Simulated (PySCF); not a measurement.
Gas-phase reaction: H2CSiH2 + C3H6 (propylene) = CH3SiH3 + C3H4 (propyne)

Energies from PySCF, thermal terms from the rigid-rotor harmonic-oscillator model, ideal gas at 1 bar. † marks an energy on the PBE0/def2-TZVP geometry and frequencies; other levels use their own. CCSD(T) freezes the core. All species are closed-shell singlets. H2CSiH2: computed as isolated molecules; such fragments, hydroxides, amides, oligomers or adducts are transient or little studied in the gas. CCSD(T) isn't extrapolated to the basis-set limit.

PBE0/def2-TZVP gives ΔH°(298 K) = -49 kJ.

### Question
What do M06-2X/def2-TZVP†, CCSD(T)/def2-SVP†, LDA/def2-TZVP† give?

### Answer
M06-2X/def2-TZVP†: -61 kJ; CCSD(T)/def2-SVP†: -48 kJ; LDA/def2-TZVP†: -34 kJ. For scale, ΔH°(298 K) is -49 kJ at this level, -57 kJ at ωB97M-V/def2-TZVP†, and runs from -81 to -34 kJ over the 20 levels computed († marks an energy on the PBE0/def2-TZVP geometry).
